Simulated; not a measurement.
# ZrCd in the Bh ordering: electron–phonon coupling and resistivity, part 3 of 5

Aim: how strongly do electrons couple to phonons in ZrCd in the Bh ordering, and what resistivity does that give?

DFT PBE, scalar-relativistic, plane waves, PAW.

So far. Step 4 (Phonons by linear response: q 2×2×1, k 6×6×3): Among the solved wavevectors the lowest mode, translations apart, is -155 cm⁻¹, imaginary. Step 5 (Phonons: q 3×3×1, k 9×9×4): Among the solved wavevectors the lowest mode, translations apart, is 53.9 cm⁻¹, so these are real on this k mesh. This mesh lacks the wavevector at which the coarser one was unstable. The relaxed cell has a = 3.066, c = 5.384 Å (conventional setting).

The structure was built from a prototype and need not be the compound's stable phase.

## (6) Coupling and resistivity: q 3×3×1, k 9×9×4, scattering 12×12×8

Phonons, couplings and the Boltzmann equation in one run.

input.yaml reads:

```yaml
crystal:
  lattice:
    - [3.0659356995, 0.0, 0.0]
    - [-1.5329678497, 2.6551782021, 0.0]
    - [0.0, 0.0, 5.3843224397]
  atoms:
    - { symbol: Cd, position: [0.3333333333, 0.6666666667, 0.25] }
    - { symbol: Zr, position: [0.6666666667, 0.3333333333, 0.75] }
kpoints:
  mp_grid: { grid: [9, 9, 4] }
hamiltonian:
  xc: pbe
scf:
  occupations: { method: methfessel_paxton, width: 0.2 }
output:
  eigenvalues: true
phonons:
  method: dfpt
  qmesh: [3, 3, 1]
  temperatures: { t_max: 1000, t_step: 50 }
  qpath:
    path:
      - [[0.0, 0.0, 0.0], [0.5, 0.0, 0.0], [0.33333333, 0.33333333, 0.0], [0.0, 0.0, 0.0], [0.0, 0.0, 0.5], [0.5, 0.0, 0.5], [0.33333333, 0.33333333, 0.5], [0.0, 0.0, 0.5]]
      - [[0.5, 0.0, 0.5], [0.5, 0.0, 0.0]]
      - [[0.33333333, 0.33333333, 0.5], [0.33333333, 0.33333333, 0.0]]
    npoints: 10
  electrical_resistivity:
    mesh: [12, 12, 8]
    temperatures: [20.0, 50.0, 77.0, 100.0, 150.0, 200.0, 300.0, 400.0, 600.0, 800.0]
```

Launch:

```sh
> dft run input.yaml --threads 4 --pin off --max-ram 8192MiB --backend cpu --events-out ev --progress --plain --runs-dir out
```

Numbers of over 12 decimals in the logs are rounded to 6 here.

Output:

```text
[...]
Crystal: 2 atoms, lattice volume = 43.832 Å³
Basis set: ecut = 420 eV, 857 PW (Γ), exchange–correlation on 48×48×72 points (8 copies of the dense FFT grid, shifted against one another)
Bands: 20, of which v1, the nominal top of the filled ones, is band 16 counted from 1 (15 counted from 0)
Symmetry: 12 space group operations
k-points: 36 of 324 (time reversal used)
[...]
SCF iter   1: F=—  HF=-12438.346602 eV  |F-HF|=—  |Δ(HF+E_count)|=         —  Δρ=3.31e-3  dr2=6.23e-3  ethr=1.77e-3  ⟨swp⟩=4.3  Hψ=2730  notcnv=0
[...]
SCF iter   8: F=-12438.346015 eV  HF=-12438.346015 eV  |F-HF|=7.28e-12  |Δ(HF+E_count)|=  2.73e-10  S|Δr|=    0.00e0  Δρ=2.28e-7  dr2=7.06e-12  ethr=1.00e-12  ⟨swp⟩=4.0  Hψ=3586  notcnv=0
SCF 1 converged in 8 iterations: F = -12438.346015 eV  dr2 = 7.06e-12
[...]
SCF iter   1: F=—  HF=-12438.346602 eV  |F-HF|=—  |Δ(HF+E_count)|=         —  Δρ=3.31e-3  dr2=6.23e-3  ethr=1.77e-3  ⟨swp⟩=4.3  Hψ=2730  notcnv=0
[...]
SCF iter   8: F=-12438.346015 eV  HF=-12438.346015 eV  |F-HF|=9.09e-12  |Δ(HF+E_count)|=  2.71e-10  S|Δr|=    0.00e0  Δρ=2.28e-7  dr2=7.05e-12  ethr=1.00e-12  ⟨swp⟩=2.0  Hψ=2173  notcnv=0
SCF 2 converged in 8 iterations: F = -12438.346015 eV  dr2 = 7.05e-12
[...]
SCF converged after 8 iterations
[...]
Free energy (F): -12438.346015 eV
[...]
Internal energy: -12438.357245 eV  (E = F + TS)
E sigma→0 (E₀):  -12438.348823 eV
Entropy (-TS):   0.011230 eV (5.615 meV/atom)
Fermi energy:    14.635929 eV
[...]
--- Band table (eV; the first three rows and the last of 36) ---
  k-point 0: bands = [... 12 lower, 6.3264, 7.0508, 11.9274, 13.4441, 15.8051, 15.8051, 18.4659, 18.4659]
  k-point 1: bands = [... 12 lower, 6.3271, 7.4472, 10.9464, 13.4833, 15.8288, 15.8288, 18.4504, 18.4504]
  k-point 2: bands = [... 12 lower, 6.3276, 8.1027, 9.8422, 13.4880, 15.8534, 15.8534, 18.4335, 18.4335]
  k-point 35: bands = [... 12 lower, 6.1413, 13.2131, 13.5819, 14.2748, 14.7666, 16.2248, 16.7381, 19.0577]
[...]
ASR residual: 1.077e-4 → 0.000e0 eV/Å²; symmetrization residual: 6.069e-7 eV/Å²
  ASR residual per site (eV/Å²): 3.87e-6 1.08e-4
  Γ frequencies (cm⁻¹): 0.00 0.00 0.00 82.00 82.00 163.98
--- Phonons (arbitrary-q DFPT): 3 irreducible q on the 3×3×1 mesh ---
[...]
interpolated dispersion: 93 rows × 6 modes
[...]
--- Electrical resistivity: potentials and phonons of a 3×3×1 supercell ---
  scattering by harmonic phonons alone, with no dipole-dipole term; scattering by other electrons, impurities, surfaces and spin disorder is left out, and so is spin–orbit coupling
  the resistivity is that of a variational response, whose dependence on the energy is improved iteratively
  at the Fermi level of each mesh (of a tensor a third of its trace):
           mesh   spin    states/(eV spin)  plasma energy (eV)         λ      λ_tr    ħω_log (meV)
        12×12×8                     0.4236              3.7613    0.3045    0.3024          12.686
          6×6×4                     0.6464              4.3820    0.5484    0.5068          14.150
  resistivity on the deck's mesh, µΩ·cm:
     T (K)       trace/3  mesh converged            xx            yy            zz    lowest order   relaxation time
     20.00     1.1944e-1              no     1.1832e-1     1.1832e-1     1.2170e-1       1.8819e-1         1.2459e-1
     50.00      2.0476e0              no      1.8979e0      1.8979e0      2.3470e0        2.4018e0          2.0448e0
     77.00      4.8751e0              no      4.4447e0      4.4447e0      5.7359e0        5.2278e0          4.8525e0
    100.00      7.3101e0              no      6.6193e0      6.6193e0      8.6915e0        7.6322e0          7.2737e0
    150.00      1.2318e1              no      1.1066e1      1.1066e1      1.4821e1        1.2659e1          1.2259e1
    200.00      1.7051e1              no      1.5230e1      1.5230e1      2.0692e1        1.7571e1          1.6973e1
    300.00      2.6200e1              no      2.3169e1      2.3169e1      3.2262e1        2.7623e1          2.6094e1
    400.00      3.5271e1              no      3.0886e1      3.0886e1      4.4040e1        3.8418e1          3.5148e1
    600.00      5.3794e1              no      4.6249e1      4.6249e1      6.8882e1        6.2612e1          5.3663e1
    800.00      7.3309e1              no      6.2093e1      6.2093e1      9.5740e1        8.9810e1          7.3197e1
  mean free path at 20 K (of a tensor a third of its trace): 2146 nm by what each carries, 1675 by the Fermi surface alone
  Hall coefficient in a weak field at 20 K (a third of the trace): -8.639e-10 m³/C (how far it moves between the two finest meshes is not known); by each state's relaxation time: -7.811e-10 m³/C; by a constant relaxation time: -1.434e-10 m³/C
[...]
the resistivity times a path that all electrons share, by the Fermi surface of the deck's mesh alone (a third of the trace): 2.002e-15 Ω·m²
  not converged in the mesh (λ; λ_tr; the resistivity at 20 K by 28.63 %; the resistivity at 50 K by 6.65 %; the resistivity at 77 K by 18.04 %; the resistivity at 100 K by 22.04 %; the resistivity at 150 K by 25.68 %; the resistivity at 200 K by 26.19 %; the resistivity at 300 K by 26.73 %; the resistivity at 400 K by 27.12 %; the resistivity at 600 K by 27.35 %; the resistivity at 800 K by 26.51 %): between neighbo [...]
  vibrations of 9 cells: unjudged by the run; compare a larger repeat
  the changes of the potential over all sites missed a rigid shift's by 0.00 % (the site terms' by 0.02 %)
  between the force constants' wavevectors the phonons are obtained by Fourier interpolation alone: along a vector of fewer than three repeats the shortest translation of the supercell is 5.384 Å, and under 7.665 Å the phonon self-energy is left out by default: enlarge phonons.supercell (under dfpt, phonons.qmesh)
```

Run time: 52 s. Hardware: 4 threads of Arm Neoverse V2, shared host; peak memory 0.65 GiB; 3.3 min of CPU time.

This step gave:

* resistivity at 300 K: 26.2 μΩ cm, mean of the axes
* coupling constant λ: 0.3045
* density of states at the Fermi level: 0.4236 states/eV a spin and cell
* log mean phonon energy ħω_log: 12.69 meV
* transport coupling constant λ_tr: 0.3125, 0.3125, 0.2823 (xx, yy, zz)
* Drude plasma energy: 3.972, 3.972, 3.3 eV (xx, yy, zz)
* resistivity times mean free path: 19.09, 19.09, 21.88 × 10⁻¹⁶ Ω m² (xx, yy, zz)
* second-moment phonon energy ħω₂: 14.4 meV, from the broadened α²F curve
* coupling λ by branch: 0.0462, 0.0438, 0.0668, 0.0383, 0.0669, 0.0425 (branches by rank of frequency)

The Eliashberg function α²F has structure finer than the step of the table below, so its rows give means over 1 meV, whole bins alone (the curve runs from 0.08 to 20.3 meV). Peaks (meV: height): α²F 12.2: 0.192, 19.2: 0.635; α²F tr 12.2: 0.234, 13.2: 0.198, 15.9: 0.170, 19.2: 0.457.

Eliashberg function α²F against phonon energy; means over each step:

```
phonon energy (meV)      α²F   α²F tr
                  1   8.4e-5   1.5e-4
                  2  0.00120  0.00169
                  3  0.00400  0.00509
                  4  0.00699  0.00900
                  5   0.0123   0.0159
                  6   0.0228   0.0259
                  7   0.0429   0.0488
                  8   0.0588   0.0620
                  9   0.0587   0.0644
                 10   0.0741   0.0767
                 11    0.116    0.120
                 12    0.162    0.185
                 13    0.166    0.184
                 14    0.163    0.165
                 15    0.140    0.145
                 16    0.137    0.138
                 17    0.113    0.110
                 18    0.121    0.115
                 19    0.430    0.323
```

By its own test the run is not converged in the mesh. λ = 0.304 and 26.2 μΩ cm at 300 K. The run's own test puts 27 % between its two finest meshes on the component of the resistivity at 300 K that moves most, so it is not converged. By the run's own test λ moves by 80 % between its two finest scattering meshes. A coarser mesh gave an imaginary mode at a wavevector that this mesh lacks.

(Part 3 of 5 ends here.)

[Logs are printed without paths, hosts, clocks, repeated set-up lines and the standing remarks that a program may print on its own settings, such as how far it seeks lower states.]

[Hosts, paths, dates, database ids (printed as entryN), source tags and the programs' standing remarks are cut or masked in the printed files.]
